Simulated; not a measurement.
# 1T-PbS2 monolayer in a perpendicular field, part 2 of 3

What dipole does a perpendicular field induce in the 1T-PbS2 monolayer, and does the gap follow? A positive field points along +c.

Plane-wave DFT, PBE-D3(BJ), built-in PAW (set soft_1); PAW set soft_1.

So far. Step 2 (Relaxation): The lattice constant a goes from 3.416 to 3.811 Å.

## Step 3: Atoms held, field 0

A sawtooth potential applies the field, turning back in the middle of the vacuum. With the dipole correction the typed value is the field outside the slab. The induced dipole is small, so the SCF threshold is tight.

The cell differs from the one that the last finished run ended in (c 36.378 → 21.106 Å).

input.yaml reads:

```yaml
crystal:
  lattice:
    - [3.8107195881, 0.0, 0.0]
    - [-1.9053597941, 3.30017997, 0.0]
    - [0.0, 0.0, 21.1055240549]
  atoms:
    - { symbol: S, position: [0.6666666667, 0.3333333333, 0.4264286438] }
    - { symbol: Pb, position: [0.0, 0.0, 0.5] }
    - { symbol: S, position: [0.3333333333, 0.6666666667, 0.5735713562] }
kpoints:
  mp_grid: { grid: [18, 18, 1] }
  band_path:
    path: [[0, 0, 0], [0.5, 0, 0], [0.33333333, 0.33333333, 0], [0, 0, 0]]
    npoints: 16
hamiltonian:
  xc: pbe
  dispersion: d3bj
  pseudopotentials: { kind: paw, paw: { folder: soft_1 } }
scf:
  occupations: { method: fermi_dirac, width: 0.02585 }
  convergence: { dr2_threshold: 1.0e-10 }
efield:
  axis: 3
  dipole_correction: true
  ramp_position: 0.97
  ramp_width: 0.06
  amplitude: 0
output:
  dos: { projected: true, e_range: [-6, 5] }
  write_potential: true
  write_density: true
  volumetric_format: npy
  elf: true
```

Command:

```console
$ dft run input.yaml --threads 2 --pin off --max-ram 3072MiB --backend cpu --events-out ev --progress --plain --runs-dir out
```

Numbers of over 12 decimals in the logs are rounded to 6 here.

What it wrote:

```text
[...]
Crystal: 3 atoms, lattice volume = 265.424 Å³
Basis set: ecut = 420 eV, 5147 PW (Γ)
Bands: 17, of which v1, the nominal top of the filled ones, is band 13 counted from 1 (12 counted from 0)
Symmetry: 6 space group operations
k-points: 37 of 324 (time reversal used)
[...]
SCF iter   1: F=—  HF=-13713.965644 eV  |F-HF|=—  |Δ(HF+E_count)|=         —  Δρ=1.98e-2  dr2=1.79e0  ethr=3.10e-3  p=0.000 e·Å  D=1.14e-14 V/Å  ΔV_dip=-0.00 eV  dr2_dipole=1.73e-10  V_vac-E_F(+/−)=6.80/6.80 eV  ⟨swp⟩=11.6  Hψ=5392  notcnv=0
efield: sawtooth ramp at fractional position 0.9700 (set: `efield.ramp_position`, or a place that a band, a saddle search or an elastic batch's reference lends), width 0.0600; the density the first Hamiltonian is built on has a dipole p = 0.000 e·Å; the dipole correction subtracts the counter field D = 1.14e-14 V/Å, which shifts the + side's vacuum level by -0.00 eV against the − side's; the planar-averaged density in the ramp window peaks in size at 2.8e-7 e/Å³
[...]
SCF iter   2: F=—  HF=-13713.603995 eV  |F-HF|=—  |Δ(HF+E_count)|=   3.62e-1  Δρ=1.03e-2  dr2=5.34e-1  ethr=3.10e-3  p=0.000 e·Å  D=7.67e-6 V/Å  ΔV_dip=-0.00 eV  dr2_dipole=3.01e-10  V_vac-E_F(+/−)=6.71/6.71 eV  ⟨swp⟩=3.2  Hψ=1761  notcnv=0
[...]
SCF iter  12: F=-13713.483101 eV  HF=-13713.483101 eV  |F-HF|=1.09e-11  |Δ(HF+E_count)|=  1.04e-10  Δρ=6.11e-8  dr2=1.08e-11  ethr=1.00e-12  p=0.000 e·Å  D=3.82e-7 V/Å  ΔV_dip=-0.00 eV  dr2_dipole=4.81e-16  V_vac-E_F(+/−)=6.34/6.34 eV  ⟨swp⟩=3.4  Hψ=1962  notcnv=0
SCF 1 converged in 12 iterations: F = -13713.483101 eV  dr2 = 1.08e-11
[...]
NSCF: frozen V_eff on 49 k-points
efield: sawtooth ramp at fractional position 0.9700 (kept from the solve that this one continues, or follows in the run), width 0.0600; the density the first Hamiltonian is built on has a dipole p = 0.000 e·Å; the dipole correction subtracts the counter field D = 3.82e-7 V/Å, which shifts the + side's vacuum level by -0.00 eV against the − side's; the planar-averaged density in the ramp window peaks in size at 2.6e-7 e/Å³
WARN: The output density's exchange-correlation potential varies sharply where the density is thin. Do not read a vacuum level from v_tot or v_xc, or from such a field of the output density. On a cell that repeats whose density bears no net charge and no dipole along the vacuum's axis use v_es (v_loc + v_h of the components); under efield.dipole_correction with no amplitude use v_es + v_field, which holds any externa [...]
SCF converged after 12 iterations
Free energy (F): -13713.483101 eV
[...]
Internal energy: -13713.483101 eV  (E = F + TS)
E sigma→0 (E₀):  -13713.483101 eV
Entropy (-TS):   -0.000000 eV (-0.000 meV/atom)
Fermi energy:    -2.760734 eV
Dipole field:    D = 0.000000 V/Å  (p = 0.000001 e·Å, saw-weighted, corrected)
Work function:   Φ+ = 6.3393 eV   Φ− = 6.3394 eV
Levels:          The Fermi level and band energies are counted from a zero that moves with the ramp; work functions are not
[...]
--- Band table (eV; the first three rows and the last of 37) ---
  k-point 0: bands = [... 9 lower, -3.6767, -3.6767, -3.1436, -3.1436, -1.9178, 0.5467, 2.3084, 2.3084]
  k-point 1: bands = [... 9 lower, -3.8965, -3.7434, -3.2854, -3.1367, -1.7793, 0.7222, 2.1921, 2.3710]
  k-point 2: bands = [... 9 lower, -3.9724, -3.9147, -3.6329, -3.1318, -1.5378, 1.1012, 2.0484, 2.5389]
  k-point 36: bands = [... 9 lower, -6.2409, -5.9080, -3.7051, -3.7051, -1.6193, 2.6032, 2.6032, 3.9798]
```

It took 13 s on 2 threads of Arm Neoverse V2, shared host; peak memory 0.51 GiB; 24 s of CPU time.

In the SCF lines HF is the Harris–Foulkes energy and dr2 the Hartree energy of the density residual, in eV; the loop may stop once dr2 is under the threshold and the program's other checks hold. Hψ counts applications of the Hamiltonian.

Numbers from this step:

```yaml
dipole_along_the_normal: 5.98e-7 e·Å
gap_along_the_path: 0.7030 eV
smallest_direct_gap_along_the_path: 0.8931 eV
ionisation_energy_upper_face: 6.710 eV
electron_affinity_upper_face: 6.007 eV
gap_the_smaller_of_path_and_mesh: 0.7030 eV
```

Running mean over a fixed 2.8 Å (it still follows the layers) of the planar mean; the ramp of the sawtooth is left out. The electron's electrostatic potential energy less the Fermi level by z:

```
z (Å)  electron's electrostatic potential energy less the Fermi level (eV)
 2.93                                                                 6.34
 3.37                                                                 6.34
 3.81                                                                 6.34
 4.10                                                                 6.34
 4.54                                                                 6.34
 4.98                                                                 6.34
 5.42                                                                 6.33
 5.86                                                                 6.32
 6.16                                                                 6.29
 6.60                                                                 6.16
 7.04                                                                 5.63
 7.47                                                                 4.28
 7.91                                                                 2.58
 8.35                                                                0.930
 8.65                                                               -0.322
 9.09                                                                -2.59
 9.53                                                                -4.79
 9.97                                                                -5.99
10.41                                                                -6.12
10.70                                                                -6.12
11.14                                                                -5.99
11.58                                                                -4.79
12.02                                                                -2.59
12.46                                                               -0.322
12.75                                                                0.930
13.19                                                                 2.58
13.63                                                                 4.28
14.07                                                                 5.63
14.51                                                                 6.16
14.95                                                                 6.29
15.24                                                                 6.32
15.68                                                                 6.33
16.12                                                                 6.34
16.56                                                                 6.34
17.00                                                                 6.34
17.29                                                                 6.34
17.73                                                                 6.34
18.17                                                                 6.34
```

The density of states has structure finer than the step of the table below, so its rows give means over 0.25 eV, whole bins alone (the curve runs from -6 to 2.33 eV). Peaks (eV: height): -2.280: 5.08, -1.200: 4.60, -0.930: 7.41, -0.790: 7.53, -0.650: 11.9, -0.380: 4.34, 1.140: 6.10.

Density of states against energy, zero at the Fermi level of the run, which the smearing sets inside the gap; means over each step:

```csv
energy (eV),density of states (states/eV a cell)
-4.50,0
-4.25,0.404
-4.00,1.53
-3.75,2.04
-3.50,1.34
-3.25,1.48
-3.00,1.75
-2.75,2.07
-2.50,2.79
-2.25,3.68
-2.00,1.96
-1.75,1.47
-1.50,1.31
-1.25,2.72
-1.00,5.00
-0.75,6.57
-0.50,3.74
-0.25,0.217
0.00,0
0.25,0.0677
0.50,0.907
0.75,1.20
1.00,2.47
1.25,3.02
1.50,0.151
1.75,0
```

Projected DOS per atom over height of the atomic layer and energy from the Fermi level. Layers: S Pb S from below.

Values in states/eV, 22 rows by 3 columns, each cell a mean:
```
0.00 0.00 0.00
0.00 0.00 0.00
0.45 0.35 0.45
0.96 0.71 0.96
0.38 0.29 0.38
0.08 0.06 0.08
0.00 0.00 0.00
1.82 0.06 1.82
2.76 0.13 2.76
1.21 0.14 1.21
0.58 0.20 0.58
0.84 0.34 0.84
1.42 0.69 1.42
0.77 0.49 0.77
0.57 0.41 0.57
0.55 0.46 0.55
0.57 0.54 0.57
0.11 0.12 0.11
0.00 0.00 0.00
0.00 0.00 0.00
0.00 0.00 0.00
0.00 0.00 0.00
```
Columns: height of the atomic layer (Å) from 9 to 12.1; rows upwards: energy from the Fermi level (eV) from -5.96 to 2.32.

The electronic bands at the labelled points (eV, zero at the Fermi level of the run, which the smearing sets inside the gap):

| point | band 10 | band 11 | band 12 | band 13 | band 14 | band 15 | band 16 | band 17 |
| --- | --- | --- | --- | --- | --- | --- | --- | --- |
| Γ | -0.92 | -0.92 | -0.38 | -0.38 | 0.84 | 3.31 | 5.07 | 5.07 |
| halfway | -1.88 | -1.75 | -0.98 | -0.43 | 1.15 | 4.22 | 5.57 | 5.81 |
| M | -2.35 | -2.29 | -0.79 | -0.56 | 0.33 | 4.16 | 5.75 | 5.96 |
| halfway | -3.01 | -2.50 | -0.97 | -0.79 | 0.90 | 4.96 | 5.53 | 6.07 |
| K | -3.48 | -3.15 | -0.94 | -0.94 | 1.14 | 5.36 | 5.36 | 6.74 |
| halfway | -2.72 | -1.57 | -1.03 | -0.71 | 1.32 | 5.01 | 5.08 | 5.73 |
| Γ | -0.92 | -0.92 | -0.38 | -0.38 | 0.84 | 3.31 | 5.07 | 5.07 |

The electronic bands as a text plot (rows in eV, shown from -8.1 to 5.1 only):

```
    4.8 |+++++++                 +++               ++++++++++++++
    4.2 |      ++++++++++++++++++                        +++
    3.7 |  ++++                                             +++
    3.1 |++                                                    ++
    2.6 |
    2.0 |
    1.5 |    ++++++                              +++++++++++
    1.0 |++++      +++++          +++++++++++++++           +++++
    0.4 |               ++++++++++
   -0.1 |**********                                          ****
   -0.7 |******    **********************************************
   -1.2 |***********               ****** ***********************
   -1.8 |    **  *****                           *****   ****
   -2.3 |      **    ****************          **     ****
   -2.9 |        ***             ************** *******
   -3.4 |           ****             ***************
   -4.0 |               ***************
   -4.5 |
   -5.1 |
   -5.6 |
   -6.2 |********                                        ********
   -6.7 |        ****                               *****
   -7.3 |            ****                       ****
   -7.8 |                ***********************
         Γ                   M           K                      Γ
```

Valence density in the ca plane at fractional y = 0.000, with atoms of Pb within 0.2 Å of it. It is the smooth field of the valence electrons, not physical close to the nuclei.

Values in e/Å³, 6 rows by 16 columns, each cell a mean:
```
0.0 0.0 0.0 0.0 0.0 0.0 0.0 0.2 2.9 2.8 0.1 0.0 0.0 0.0 0.0 0.0
0.0 0.0 0.0 0.0 0.0 0.0 0.0 0.2 0.5 0.5 0.2 0.0 0.0 0.0 0.0 0.0
0.0 0.0 0.0 0.0 0.0 0.0 0.1 0.3 0.2 0.2 0.3 0.1 0.0 0.0 0.0 0.0
0.0 0.0 0.0 0.0 0.0 0.0 0.1 0.2 0.2 0.2 0.2 0.1 0.0 0.0 0.0 0.0
0.0 0.0 0.0 0.0 0.0 0.0 0.0 0.2 0.9 0.9 0.1 0.0 0.0 0.0 0.0 0.0
0.0 0.0 0.0 0.0 0.0 0.0 0.0 0.2 3.8 3.6 0.1 0.0 0.0 0.0 0.0 0.0
```
Columns run along c (16.0 Å, from fractional 0.08 to 0.84 of the cell), rows up along a (3.8 Å). Atoms in or near the plane, at fractional coordinates: Pb at (0.50, 0.00).

Electrostatic potential energy in the ca plane at fractional y = 0.000, with atoms of Pb within 0.2 Å of it. With pseudopotentials it is smooth inside the atoms' cores, unlike the true potential.

Ten even steps from '0' (-38 eV) to '9' (4 eV), each cell a mean:
```
99999999999999999999871000058999999999999999
99999999999999999999985000278999999999999999
99999999999999999999987655788999999999999999
99999999999999999999888888888899999999999999
99999999999999999998888999988899999999999999
99999999999999999998888888888899999999999999
99999999999999999999988777888999999999999999
99999999999999999999986312578999999999999999
99999999999999999999873000068999999999999999
99999999999999999999861000048999999999999999
```
Columns run along c (16.0 Å, from fractional 0.08 to 0.84 of the cell; values clipped at the 3rd and 97th percentile), rows up along a (3.8 Å). Atoms in or near the plane, at fractional coordinates: Pb at (0.50, 0.00).

ELF in the ca plane at fractional y = 0.000, with atoms of Pb within 0.2 Å of it. It is the smooth field of the valence electrons, not physical close to the nuclei.

Ten even steps from '0' (0.00) to '9' (0.76), each cell a mean:
```
00000000000000000000134200442100000000000000
00000000000000000011234434432210000000000000
00000000000000001245543344345553200000000000
00000000000000013689875322468987420000000000
00000000000000024799986211489998631000000000
00000000000000024799986212479998531000000000
00000000000000012467764333357775310000000000
00000000000000000123333444433321100000000000
00000000000000000000134312432100000000000000
00000000000000000000134100342000000000000000
```
Columns run along c (16.0 Å, from fractional 0.08 to 0.84 of the cell), rows up along a (3.8 Å). Atoms in or near the plane, at fractional coordinates: Pb at (0.50, 0.00).

The gap is 0.70 eV, with the valence edge 6.71 eV and the conduction edge 6.01 eV under the upper vacuum level. Spin-orbit coupling, left out in this run, matters for the bands of elements this heavy.

## Step 4: Single point, field 0.1 V/Å

input.yaml: that of step 3 with these lines changed.

```diff
@@ -24,7 +24,6 @@
   dipole_correction: true
-  ramp_position: 0.97
-  ramp_width: 0.06
-  amplitude: 0
+  ramp_position: 0.9408
+  ramp_width: 0.1185
+  amplitude: 0.1
 output:
-  dos: { projected: true, e_range: [-6, 5] }
   write_potential: true
@@ -32,2 +31 @@
   volumetric_format: npy
-  elf: true
```

What it wrote:

```text
[...]
Crystal: 3 atoms, lattice volume = 265.424 Å³
Basis set: ecut = 420 eV, 5147 PW (Γ)
Bands: 17, of which v1, the nominal top of the filled ones, is band 13 counted from 1 (12 counted from 0)
Symmetry: 6 space group operations
k-points: 37 of 324 (time reversal used)
[...]
--- Band table (eV; the first three rows and the last of 37) ---
  k-point 0: bands = [... 9 lower, -3.6773, -3.6773, -3.1440, -3.1440, -1.9184, 0.5462, 2.3079, 2.3079]
  k-point 1: bands = [... 9 lower, -3.8968, -3.7440, -3.2859, -3.1371, -1.7798, 0.7217, 2.1899, 2.3705]
  k-point 2: bands = [... 9 lower, -3.9730, -3.9152, -3.6333, -3.1323, -1.5383, 1.1007, 2.0454, 2.5384]
  k-point 36: bands = [... 9 lower, -6.2408, -5.9085, -3.7103, -3.7009, -1.6198, 2.6004, 2.6047, 3.9793]
[key lines of the parts left out:]
SCF converged after 12 iterations
Free energy (F): -13713.484823 eV
Fermi energy:    -2.761198 eV
Dipole field:    D = 0.023488 V/Å  (p = 0.034452 e·Å, saw-weighted, corrected)
```

Wall time 13 s (2 threads); peak memory 0.49 GiB.

The dipole is 0.0345 e·Å, and the gap 0.703 eV.

(Continued in part 3 of 3.)

[Logs are printed without paths, hosts, clocks, repeated set-up lines and the standing remarks that a program may print on its own settings, such as how far it seeks lower states.]

[Hosts, paths, dates, database ids (printed as entryN), source tags and the programs' standing remarks are cut or masked in the printed files.]

[Maps of the electrostatic potential energy from the program leave out the sawtooth potential of an applied field or a dipole correction, so their vacuum need not be flat; planar profiles and work functions include it.]

[The density of states shown here was stored with 400 of the rows of the run's finer table, so its peaks can read low, often by over a quarter, or be missed, and its means over a window can be off by a tenth or more.]
